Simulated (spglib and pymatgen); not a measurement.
```cif
data_Cs6Mo36Te42
_chemical_formula_sum 'Cs6 Te42 Mo36'
_space_group_name_H-M_alt 'R-3 :H'
_space_group_IT_number 148
_space_group_name_Hall '-R 3'
_cell_length_a 10.48757
_cell_length_b 10.48757
_cell_length_c 25.54691
_cell_angle_alpha 90.000
_cell_angle_beta 90.000
_cell_angle_gamma 120.000
loop_
_atom_site_label
_atom_site_type_symbol
_atom_site_symmetry_multiplicity
_atom_site_Wyckoff_symbol
_atom_site_fract_x
_atom_site_fract_y
_atom_site_fract_z
_atom_site_occupancy
Cs1 Cs 6 c 0.00000 0.00000 0.37985 1
Te1 Te 18 f 0.03126 0.32602 0.13030 1
Te2 Te 18 f 0.32002 0.29384 0.04705 1
Te3 Te 6 c 0.00000 0.00000 0.22408 1
Mo1 Mo 18 f 0.15142 0.13560 0.13545 1
Mo2 Mo 18 f 0.01067 0.15210 0.04421 1
```

Question: Which lines does a powder of this crystal give with Cu Kα radiation (λ = 1.54184 Å)?

Answer: Simulated powder pattern, Cu Kα, λ = 1.54184 Å (kinematic, ideal powder, no thermal factors, no anomalous dispersion; the 30 strongest lines at most, above 1 %, up to 2θ = 90°):

| 2θ (°) | d (Å) | I/Imax (%) | hkl |
|---|---|---|---|
| 10.34 | 8.558 | 100 | (1 0 -1 1) |
| 11.96 | 7.402 | 5.8 | (0 1 -1 2) |
| 16.97 | 5.224 | 6.1 | (1 0 -1 4) |
| 26.19 | 3.402 | 9.2 | (2 1 -3 1)+(3 -1 -2 1) |
| 26.26 | 3.394 | 11 | (2 0 -2 5) |
| 26.89 | 3.315 | 8.5 | (3 -2 -1 2)+(1 2 -3 2) |
| 26.97 | 3.305 | 50 | (2 -1 -1 6)+(1 1 -2 6) |
| 29.50 | 3.028 | 43 | (3 0 -3 0) |
| 31.39 | 2.849 | 11 | (3 -2 -1 5)+(1 2 -3 5) |
| 35.82 | 2.507 | 14 | (4 -3 -1 1)+(1 3 -4 1) |
| 35.91 | 2.501 | 5.9 | (2 1 -3 7)+(3 -1 -2 7) |
| 36.54 | 2.459 | 6.0 | (1 0 -1 10) |
| 38.41 | 2.343 | 11 | (4 -3 -1 4)+(1 3 -4 4) |
| 39.90 | 2.259 | 10 | (3 1 -4 5)+(4 -1 -3 5) |
| 40.07 | 2.250 | 11 | (0 1 -1 11) |
| 40.40 | 2.233 | 66 | (2 2 -4 6)+(4 -2 -2 6) |
| 42.46 | 2.129 | 18 | (0 0 0 12) |
| 43.58 | 2.077 | 8.7 | (5 -2 -3 1)+(3 2 -5 1) |
| 44.03 | 2.056 | 7.6 | (5 -3 -2 2)+(2 3 -5 2) |
| 45.81 | 1.981 | 6.3 | (3 2 -5 4)+(5 -2 -3 4) |
| 47.10 | 1.929 | 25 | (5 -3 -2 5)+(2 3 -5 5) |
| 50.43 | 1.810 | 13 | (3 2 -5 7)+(5 -2 -3 7) |
| 52.55 | 1.741 | 12 | (3 0 -3 12)+(0 3 -3 12) |
| 57.04 | 1.615 | 6.2 | (3 2 -5 10)+(5 -2 -3 10) |
| 61.23 | 1.514 | 11 | (6 0 -6 0) |
| 67.75 | 1.383 | 5.9 | (1 6 -7 1)+(7 -6 -1 1) |
| 75.62 | 1.258 | 6.4 | (5 3 -8 5)+(8 -3 -5 5) |
| 76.29 | 1.248 | 6.7 | (2 2 -4 18)+(4 -2 -2 18) |
| 77.35 | 1.234 | 7.8 | (6 0 -6 12)+(0 6 -6 12) |
| 80.79 | 1.190 | 6.7 | (7 -1 -6 11) |

The structure is the DFT-relaxed one (GGA, GGA+U or r2SCAN) of Materials Project entry mp-18193. Worked out with spglib and pymatgen to 0.01 Å.
